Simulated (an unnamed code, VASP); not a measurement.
# Cross-check of ScAlPt (ScAlPt in the AlB2 type) between VASP and the unnamed code, part 2 of 2

Wanted: the spread between two codes on one cell, functional and k mesh. The cell is generated by rule, not measured, and may not be a known phase. The cell is taken from a series of runs on this material, whose earlier steps may have relaxed, scaled, displaced or heated it; both programs get it as it stands.

VASP 6.6.1 and the unnamed code.

So far: The structure; VASP: relaxation of cell and atoms, PBEsol, pair 1; the unnamed code: relaxation of cell and atoms, PBEsol, pair 1; Comparison.

**5. The unnamed code: relaxation of cell and atoms, PBEsol, pair 2**

Level of this step: the unnamed code beside VASP: Kohn-Sham DFT, plane waves, PBEsol (unnamed code).

The relaxed volume is the usual yardstick between codes: in a stiff, nearly cubic crystal its relative difference is about their pressure difference at one cell divided by the bulk modulus.

The cell is taken from a series of runs on this material, whose earlier steps may have relaxed, scaled, displaced or heated it; both programs get it as it stands.

Input file input.yaml:

```yaml
crystal:
  lattice:
    - [4.3310504094, 0.0, 0.0]
    - [-2.1655252047, 3.7507996796, 0.0]
    - [0.0, 0.0, 3.1872555393]
  atoms:
    - { symbol: Sc, position: [0.0, 0.0, 0.0] }
    - { symbol: Al, position: [0.3333333333, 0.6666666667, 0.5] }
    - { symbol: Pt, position: [0.6666666667, 0.3333333333, 0.5] }
kpoints:
  mp_grid: { grid: [9, 9, 8] }
hamiltonian:
  xc: pbesol
  pseudopotentials: { kind: paw, paw: { folder: soft_1 }, xc_functional: pbe }
scf:
  occupations: { method: methfessel_paxton, width: 0.2 }
output:
  forces: true
  stress: true
  eigenvalues: true
relax:
  adjacent_minimum: "off"
  f_tol: 0.001
  max_steps: 60
  cell: { stress_tol: 0.01 }
```

Command:

```console
dft run input.yaml --threads 4 --pin off --max-ram 12288MiB --backend cpu --events-out ev --progress --plain --runs-dir out
```

Numbers of over 12 decimals in the logs are rounded to 6 here.

The program printed:

```text
[...]
Crystal: 3 atoms, lattice volume = 51.777 Å³
Basis set: ecut = 420 eV, 1013 PW (Γ), exchange–correlation on 60×60×48 points (8 copies of the dense FFT grid, shifted against one another)
Bands: 20, of which v1, the nominal top of the filled ones, is band 16 counted from 1 (15 counted from 0)
Symmetry: 12 space group operations
[...]
k-points: 60 of 648 (time reversal used)
[...]
k-point 59: bands = [... 12 lower, 9.8537, 11.1547, 12.8215, 12.8284, 12.9052, 13.2427, 16.2926, 16.5482]
--- Relaxed structure (5 steps of the walk, 4 accepted, 1 SCFs on fresh bases) ---
[...]
cell:  # Å, volume = 52.1216 Å³
    - [4.314687, 0, 0.0]
    - [-2.157344, 3.736629, 0.0]
    - [0.0, 0.0, 3.232870]
  atoms:
    - { symbol: Sc, position: [0, 0, 0.0] }
    - { symbol: Al, position: [0.333333, 0.666667, 0.5] }
    - { symbol: Pt, position: [0.666667, 0.333333, 0.5] }
[key lines of the parts left out:]
SCF converged after 6 iterations
Free energy (F): -15024.194370 eV
Fermi energy:    13.335759 eV
P = ⅓ Tr σ = 0.0052 GPa (0.052 kbar)
```

It took 12 s on 4 threads of Intel Xeon at 2.60GHz (Ice Lake), shared host; peak memory 0.5 GiB.

**6. VASP: relaxation of cell and atoms, PBEsol, pair 2**

The same cell, functional, mesh and smearing now go to VASP, with its own data sets.

Input file INCAR:

```
SYSTEM = ScAlPt
PREC = Accurate
ENCUT = 500
EDIFF = 1E-07
NELM = 120
ISMEAR = 1
SIGMA = 0.2
LREAL = .FALSE.
ALGO = Normal
GGA = PS
NBANDS = 18
LASPH = .TRUE.
LORBIT = 11
LWAVE = .FALSE.
LCHARG = .FALSE.
ISIF = 3
IBRION = 2
NSW = 80
EDIFFG = -0.005
GGA_COMPAT = .FALSE.
NELMIN = 4
KPAR = 2
```

Input file POSCAR:

```
ScAlPt
1.0
    4.3310500000      0.0000000000      0.0000000000
   -2.1655250000      3.7508000000      0.0000000000
    0.0000000000      0.0000000000      3.1872560000
Sc Al Pt
1 1 1
Direct
    0.0000000000      0.0000000000      0.0000000000
    0.3333332889      0.6666665778      0.5000000000
    0.6666667111      0.3333334222      0.5000000000
```

Input file KPOINTS:

```
Automatic mesh
0
Gamma
9 9 8
0 0 0
```

Potentials, in the order of the species: Sc_sv, Al and Pt (PBE family, release 64).

Command:

```console
mpirun -np 2 vasp_std
```

The program printed:

```text
[banner, memory and clock lines left out]
running    2 mpi-ranks, on    1 nodes
[...]
[... a notice as in an earlier step ...]

 LDA part: xc-table for (Slater+PW92), standard interpolation
 POSCAR, INCAR and KPOINTS ok, starting setup
[...]
entering main loop
       N       E                     dE             d eps       ncg     rms          rms(c)
DAV:   1     0.172486953520E+03    0.17249E+03   -0.10627E+04  2168   0.128E+03
DAV:   2    -0.860180072424E+01   -0.18109E+03   -0.17703E+03  2168   0.362E+02
DAV:   3    -0.221316526236E+02   -0.13530E+02   -0.12839E+02  3270   0.833E+01
DAV:   4    -0.225381137313E+02   -0.40646E+00   -0.40320E+00  3320   0.167E+01
[...]
DAV:  13    -0.205401499523E+02    0.13797E-05   -0.28617E-06  2742   0.120E-02    0.269E-03
DAV:  14    -0.205401500972E+02   -0.14493E-06   -0.53328E-07  2854   0.617E-03    0.226E-03
DAV:  15    -0.205401500505E+02    0.46638E-07   -0.24992E-08  1346   0.159E-03
   1 F= -.20540150E+02 E0= -.20537308E+02  d E =-.205402E+02
[... from here on, the cycles between the ionic steps are left out ...]
   2 F= -.20540747E+02 E0= -.20538100E+02  d E =-.597247E-03
   3 F= -.20541318E+02 E0= -.20539200E+02  d E =-.116820E-02
   4 F= -.20541338E+02 E0= -.20539110E+02  d E =-.118822E-02
   5 F= -.20541603E+02 E0= -.20539456E+02  d E =-.264972E-03
   6 F= -.20541991E+02 E0= -.20540031E+02  d E =-.652571E-03
   7 F= -.20542001E+02 E0= -.20540068E+02  d E =-.663182E-03
   8 F= -.20542001E+02 E0= -.20540064E+02  d E =-.663056E-03
   9 F= -.20542027E+02 E0= -.20540077E+02  d E =-.259923E-04
  10 F= -.20542043E+02 E0= -.20540070E+02  d E =-.420246E-04
[...]
reached required accuracy - stopping structural energy minimisation
```

Parts of OUTCAR (step 6):

```text
  Total       -0.0068598     -0.0068598      0.0010111      0.0000000     -0.0000000      0.0000000
  in kB       -0.2107127     -0.2107128      0.0310592      0.0000000     -0.0000000      0.0000000
  external PRESSURE =      -0.1301221 kB  Pullay stress =       0.0000000 kB

 POSITION                                       TOTAL-FORCE (eV/Angst)
 -----------------------------------------------------------------------------------
     -2.15802      3.73781     -0.00000         0.000000     -0.000000     -0.000000
      0.00000      2.49187      1.61658         0.000000     -0.000000     -0.000000
      2.15802      1.24594      1.61658        -0.000000      0.000000      0.000000
 -----------------------------------------------------------------------------------
    total drift:                                0.000000     -0.000138      0.000000

  FREE ENERGIE OF THE ION-ELECTRON SYSTEM (eV)
  ---------------------------------------------------
  free  energy   TOTEN  =       -20.5420433490 eV

  energy  without entropy=      -20.5361228646  energy(sigma->0) =      -20.54006985

[... 1 part as in an earlier step ...]

[... 3 further parts left out ...]
[key lines of the parts left out:]
E-fermi :   7.2750
```

**7. Side by side**

What differs besides the data sets and the points named for the pairs above, as far as they apply: the data sets hold 32 valence electrons in the unnamed code (on its PAW soft_1 files) and 24 in VASP. Total energies have different zeros and are not compared.

The two programs side by side:

```tsv
quantity	unnamed code	VASP	difference
volume (Å³)	52.12	52.16	-0.07 %
edge a after relaxation, in the typed setting (Å)	4.315	4.316	-0.03 %
edge c after relaxation, in the typed setting (Å)	3.233	3.233	-0.01 %
```

**8. The unnamed code: zone-centre phonons, PBEsol**

Second derivatives magnify differences that forces hide, and they need a tight electronic threshold.

The cell is taken from a series of runs on this material, whose earlier steps may have relaxed, scaled, displaced or heated it; both programs get it as it stands.

Input file input.yaml:

```yaml
crystal:
  lattice:
    - [4.3146870027, 0.0, 0.0]
    - [-2.1573435014, 3.7366285537, 0.0]
    - [0.0, 0.0, 3.2328697559]
  atoms:
    - { symbol: Sc, position: [0.0, 0.0, 0.0] }
    - { symbol: Al, position: [0.3333333333, 0.6666666667, 0.5] }
    - { symbol: Pt, position: [0.6666666667, 0.3333333333, 0.5] }
kpoints:
  mp_grid: { grid: [4, 4, 6] }
hamiltonian:
  xc: pbesol
  pseudopotentials: { kind: paw, paw: { folder: soft_1 }, xc_functional: pbe }
scf:
  occupations: { method: methfessel_paxton, width: 0.2 }
output:
  eigenvalues: true
phonons:
  method: dfpt
  qmesh: [2, 2, 2]
  temperatures: { t_max: 1000, t_step: 50 }
  qpath:
    path:
      - [[0.0, 0.0, 0.0], [0.5, 0.0, 0.0], [0.33333333, 0.33333333, 0.0], [0.0, 0.0, 0.0], [0.0, 0.0, 0.5], [0.5, 0.0, 0.5], [0.33333333, 0.33333333, 0.5], [0.0, 0.0, 0.5]]
      - [[0.5, 0.0, 0.5], [0.5, 0.0, 0.0]]
      - [[0.33333333, 0.33333333, 0.5], [0.33333333, 0.33333333, 0.0]]
    npoints: 10
```

Command:

```console
dft run input.yaml --threads 4 --pin off --max-ram 12288MiB --backend cpu --events-out ev --progress --plain --runs-dir out
```

The program printed:

```text
[...]
largest difference from the sums on the solved wave vectors: F 1.25e-2 eV, S 5.97e-5 and C_V 2.80e-5 eV/K
  zero-point energy: 0.087416 eV/cell   skipped modes (ω ≤ 0): 311, of them read as no rigid motion or as one in doubt: 308 (8.037e-1 modes/cell left out, lowest -80.04 cm⁻¹)   left out of the sums: 8.94e-2 of the cell's modes: C_V's classical limit lies that fraction below 3 k_B per atom; for a crystal, a wire or a layer, F and S can be off by more, and a phonons.interpolated_qmesh denser along its periods is the remedy for the sampling
[key lines of the parts left out:]
SCF converged after 11 iterations
Free energy (F): -15024.094768 eV
Fermi energy:    13.451552 eV
```

Elapsed: 21 s, on 4 threads of Intel Xeon at 2.60GHz (Ice Lake), shared host; peak memory 0.59 GiB.

**9. VASP: zone-centre phonons, PBEsol**

The same cell, functional, mesh and smearing now go to VASP, with its own data sets.

Input file INCAR:

```
SYSTEM = ScAlPt
PREC = Accurate
ENCUT = 500
EDIFF = 1E-08
NELM = 120
ISMEAR = 1
SIGMA = 0.2
LREAL = .FALSE.
ALGO = Normal
GGA = PS
NBANDS = 18
LASPH = .TRUE.
LORBIT = 11
LWAVE = .FALSE.
LCHARG = .FALSE.
ISIF = 2
IBRION = 8
GGA_COMPAT = .FALSE.
KPAR = 2
```

Input file POSCAR:

```
ScAlPt
1.0
    4.3146870027      0.0000000000      0.0000000000
   -2.1573435014      3.7366285537      0.0000000000
    0.0000000000      0.0000000000      3.2328697559
Sc Al Pt
1 1 1
Direct
    0.0000000000      0.0000000000      0.0000000000
    0.3333333333      0.6666666667      0.5000000000
    0.6666666667      0.3333333333      0.5000000000
```

Input file KPOINTS:

```
Automatic mesh
0
Gamma
4 4 6
0 0 0
```

Command:

```console
mpirun -np 2 vasp_std
```

The program printed:

```text
[... set-up lines as in an earlier step ...]
 entering main loop
       N       E                     dE             d eps       ncg     rms          rms(c)
DAV:   1     0.165732641134E+03    0.16573E+03   -0.10817E+04   584   0.127E+03
DAV:   2    -0.943236951933E+01   -0.17517E+03   -0.17131E+03   584   0.354E+02
DAV:   3    -0.221437859940E+02   -0.12711E+02   -0.12249E+02   862   0.833E+01
DAV:   4    -0.224608988100E+02   -0.31711E+00   -0.31485E+00   918   0.154E+01
[...]
DAV:  14    -0.204422884728E+02   -0.56628E-07   -0.40092E-07   942   0.625E-03    0.149E-03
DAV:  15    -0.204422884259E+02    0.46984E-07   -0.21564E-08   456   0.133E-03    0.223E-04
DAV:  16    -0.204422884263E+02   -0.46202E-09   -0.44329E-09   348   0.101E-03
   1 F= -.20442288E+02 E0= -.20434365E+02  d E =-.237705E-01
 Linear response reoptimize wavefunctions to high precision
DAV:   1    -0.204422884254E+02    0.88585E-09   -0.10468E-09   382   0.387E-04
DAV:   2    -0.204422884254E+02   -0.77307E-11   -0.39318E-10   342   0.275E-04
 Linear response DOF=           6
 Linear response progress:
[...]
RMM:  16    -0.259784421327E+00    0.92540E-09   -0.54345E-07  2570   0.133E-03    0.304E-07
RMM:  17    -0.259784418629E+00    0.26978E-08   -0.49364E-07  2520   0.133E-03    0.169E-07
RMM:  18    -0.259784418233E+00    0.39647E-09   -0.53413E-07  2428   0.133E-03    0.823E-08
 first order change of Fermi-energy   0.83650E-04
 force on displaced ion       3 direction 1 :  -6.492  -0.002   0.000
 Linear response progress:
  Degree of freedom:   6/  6
       N       E                     dE             d eps       ncg     rms          rms(c)
RMM:   1    -0.246384775443E+00   -0.24638E+00   -0.24396E-01  1271   0.286E+00
RMM:   2    -0.246553012197E+00   -0.16824E-03   -0.19997E-02  1110   0.748E-01    0.132E-01
RMM:   3    -0.246178996260E+00    0.37402E-03   -0.77206E-04  1056   0.157E-01    0.763E-02
RMM:   4    -0.246242498758E+00   -0.63502E-04   -0.10476E-03  1145   0.155E-01    0.193E-02
[...]
RMM:  25    -0.246182860897E+00   -0.11250E-09   -0.80192E-07  1062   0.136E-03    0.190E-07
RMM:  26    -0.246182861292E+00   -0.39488E-09   -0.68446E-07  1067   0.136E-03    0.174E-07
RMM:  27    -0.246182861310E+00   -0.17943E-10   -0.79006E-07  1075   0.136E-03    0.174E-07
 first order change of Fermi-energy   0.10230E-02
 force on displaced ion       3 direction 3 :   0.000   0.000  -1.841
 Linear response finished
```

Hardware: 2 MPI ranks of AMD EPYC 9R45 (Zen 5), shared host.

From OUTCAR (step 9):

```text
  Total        0.1195419      0.1195419      0.1905712     -0.0000000      0.0000000      0.0000000
  in kB        3.6746275      3.6746275      5.8580146     -0.0000000      0.0000000      0.0000000
  external PRESSURE =       4.4024232 kB  Pullay stress =       0.0000000 kB

 POSITION                                       TOTAL-FORCE (eV/Angst)
 -----------------------------------------------------------------------------------
      0.00000      0.00000      0.00000        -0.000000      0.000000      0.000000
     -0.00000      2.49109      1.61643         0.000000     -0.000000      0.000000
      2.15734      1.24554      1.61643        -0.000000      0.000000      0.000000
 -----------------------------------------------------------------------------------
    total drift:                                0.000000     -0.000000      0.000000

[... 2 further parts left out ...]
```

The k-mesh is coarse for a metal.

**10. Comparison**

What differs besides the data sets and the points named for the pairs above, as far as they apply: VASP's run holds the zone centre alone; the data sets hold 32 valence electrons in the unnamed code (on its PAW soft_1 files) and 24 in VASP. Total energies have different zeros and are not compared.

Compared:

```tsv
quantity	unnamed code	VASP	difference
optical mode 1 (cm⁻¹)	97.1	97.3	-0.23 %
optical mode 2 to 3 (cm⁻¹)	111.0	111.3	-0.26 %
optical mode 4 (cm⁻¹)	247.4	247.9	-0.23 %
optical mode 5 to 6 (cm⁻¹)	333.8	335.4	-0.49 %
```

Modes are paired by rising frequency, not by their patterns, so a pair may set unlike modes beside each other; they are those without the splitting of longitudinal modes.

**11. Summary of results**

| Property | Result |
| --- | --- |
| difference in edge c after relaxation, in the typed setting (relaxation of cell and atoms, PBEsol, pair 1) | -0.12 % |
| difference in volume (relaxation of cell and atoms, PBEsol, pair 2) | -0.072 % |
| r.m.s. difference of the optical zone-centre modes, each program's sorted by frequency (zone-centre phonons, PBEsol) | 1.00 cm⁻¹ |

The difference in edge c after relaxation, in the typed setting is -0.12 % (relaxation of cell and atoms, PBEsol, pair 1), within the 1.2 % picked in this series as the mark of a large difference, as far as the stopping tolerances let one tell. The data sets hold unlike numbers of valence electrons (32 in the unnamed code and 24 in VASP), so part of the differences may come from the potentials. 1 further pair of this series is not shown here. Such differences can come from data sets, numerical settings and the points named under the comparisons, not from the functional's error against experiment.

[Lines on the potential files, build, host, timing and source positions are cut from VASP's logs without a mark.]

[Logs are printed without paths, hosts, clocks, repeated set-up lines and the standing remarks that a program may print on its own settings, such as how far it seeks lower states.]

[Hosts, paths, dates, database ids (printed as entryN), source tags and the programs' standing remarks are cut or masked in the printed files.]

[VASP runs that did not converge can be left out without a line of their own.]
